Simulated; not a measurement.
DFT, PBE, plane waves, the program's default PAW files: ZnS, atoms displaced (from the phase in space group 186, mp-560588), 4 atoms. Basis and mesh were picked for this test and aren't claimed converged.

| Property | Result |
|---|---|
| cell | 3.81, 3.81, 6.24 Å; 90, 90, 120° |
| distance to the nearest atom | 2.27 to 2.29 Å |
| task | single point |
| k mesh | 6×6×4 |
| hamiltonian.xc | pbe |
| kind of files | paw |
| scf.occupations.method | fermi_dirac |
| scf.occupations.width | 0.05 eV |
| output.forces | true |
| binding of workers (--pin) | off |
| k-point pools (--kpoint-pools) | 1 |
| memory maximum (--max-ram) | 8GiB |
| accuracy | medium (default) |
| basis.precision | auto (default) |
| basis.xc_grid | 2 (default) |
| scf.eigensolver.kind | auto (default) |
| scf.mixing.algorithm | auto (default) |
| scf.mixing.preconditioner | auto (default) |
| scf.convergence.dr2_threshold | 1e-07 (default) |
| scf.lower_state_search | light (default) |
| k-points after symmetry | 76 |
| bands at the start | 22 |
| electrons | 36 |
| plane waves at Γ | 1521 |
| cutoff (eV) | 420 |
| FFT grid | 27×27×45 |
| symmetry operations | 1 |

One run each. The counts of a restarted run leave out the earlier run.

All on 4 threads. Base settings, kept where nothing else is said: earlier_run = none (default) (scf.initial_density.chi_scale, scf.initial_density.normalization, checkpoint.read, checkpoint.density_extrapolation, kpoints.initial_grid not set). The settings tried:
- checkpoint.read = first.ck, earlier_run = first_atom_moved_ang=0.03 orbitals_saved=true, checkpoint.density_extrapolation = none
- kpoints.initial_grid = auto
- checkpoint.read = first.ck, earlier_run = first_atom_moved_ang=0 orbitals_saved=true scf.convergence.dr2_threshold=0.001
- checkpoint.read = first.ck, earlier_run = first_atom_moved_ang=0 orbitals_saved=false hamiltonian.xc=lda
- the base settings
- checkpoint.read = first.ck, earlier_run = first_atom_moved_ang=0.1 orbitals_saved=false, checkpoint.density_extrapolation = follow_atoms
- scf.initial_density.chi_scale = 0.1
- checkpoint.read = first.ck, earlier_run = first_atom_moved_ang=0.1 orbitals_saved=false, checkpoint.density_extrapolation = none
- checkpoint.read = first.ck, earlier_run = first_atom_moved_ang=0 orbitals_saved=false kpoints.mp_grid.grid=3×3×2
- scf.initial_density.chi_scale = 0, scf.initial_density.normalization = cell
- checkpoint.read = first.ck, earlier_run = first_atom_moved_ang=0.3 orbitals_saved=false
- checkpoint.read = first.ck, earlier_run = first_atom_moved_ang=0.03 orbitals_saved=false
- checkpoint.read = first.ck, earlier_run = first_atom_moved_ang=0 orbitals_saved=false scf.convergence.dr2_threshold=0.001
- checkpoint.read = first.ck, earlier_run = first_atom_moved_ang=0.1 orbitals_saved=false

Task: Which settings need the fewest SCF iterations (all cycles of the run, searches included), which the most, and do any fail to converge?

Result: Fewest SCF iterations (all cycles of the run, searches included): checkpoint.read = first.ck, earlier_run = first_atom_moved_ang=0 orbitals_saved=false scf.convergence.dr2_threshold=0.001 (2); checkpoint.read = first.ck, earlier_run = first_atom_moved_ang=0 orbitals_saved=true scf.convergence.dr2_threshold=0.001 (2). Most among those that reach the base run's result: kpoints.initial_grid = auto (14). All converged.

```
setting                                                                                                                                   SCF iterations (all cycles of the run, searches included)  applications of H to a band        end
----------------------------------------------------------------------------------------------------------------------------------------  ---------------------------------------------------------  ---------------------------  ---------
checkpoint.read = first.ck, earlier_run = first_atom_moved_ang=0 orbitals_saved=false scf.convergence.dr2_threshold=0.001                                                                         2                        20852  converged
checkpoint.read = first.ck, earlier_run = first_atom_moved_ang=0 orbitals_saved=true scf.convergence.dr2_threshold=0.001                                                                          2                        14873  converged
checkpoint.read = first.ck, earlier_run = first_atom_moved_ang=0.03 orbitals_saved=false                                                                                                          6                        28711  converged
the base settings                                                                                                                                                                                 7                        30638  converged
checkpoint.read = first.ck, earlier_run = first_atom_moved_ang=0 orbitals_saved=false kpoints.mp_grid.grid=3×3×2                                                                                  7                        31860  converged
checkpoint.read = first.ck, earlier_run = first_atom_moved_ang=0.1 orbitals_saved=false                                                                                                           8                        39127  converged
checkpoint.read = first.ck, earlier_run = first_atom_moved_ang=0.1 orbitals_saved=false, checkpoint.density_extrapolation = follow_atoms                                                          8                        39127  converged
checkpoint.read = first.ck, earlier_run = first_atom_moved_ang=0 orbitals_saved=false hamiltonian.xc=lda                                                                                          8                        39356  converged
checkpoint.read = first.ck, earlier_run = first_atom_moved_ang=0.3 orbitals_saved=false                                                                                                           9                        37154  converged
checkpoint.read = first.ck, earlier_run = first_atom_moved_ang=0.03 orbitals_saved=true, checkpoint.density_extrapolation = none                                                                  9                        40475  converged
scf.initial_density.chi_scale = 0.1                                                                                                                                                              10                        40038  converged
scf.initial_density.chi_scale = 0, scf.initial_density.normalization = cell                                                                                                                      10                        41307  converged
checkpoint.read = first.ck, earlier_run = first_atom_moved_ang=0.1 orbitals_saved=false, checkpoint.density_extrapolation = none                                                                 10                        38964  converged
kpoints.initial_grid = auto                                                                                                                                                                      14                        35512  converged
```

Keys are those of the program.
